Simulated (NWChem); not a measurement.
```csv
,SMILES,formula,geometry optimised at
A,[OH][Al]([OH])[SH],AlH3SO2,PBE0/def2-SVP
B,CC(Br)=C,C3H5Br,PBE0/def2-SVP
C,C=CCC,C4H8,PBE0/def2-SVP
D,O=C=[N][GaH2],CH2GaNO,B3LYP/6-31G* (spherical d)
```

Task: Rank by dipole moment, lowest first, as NWChem gives it at B3LYP/6-31G*. Flexible species stand in one conformer each, which need not be the lowest.

Result: C (0.34 D), A (1.36 D), B (1.73 D), D (2.73 D)
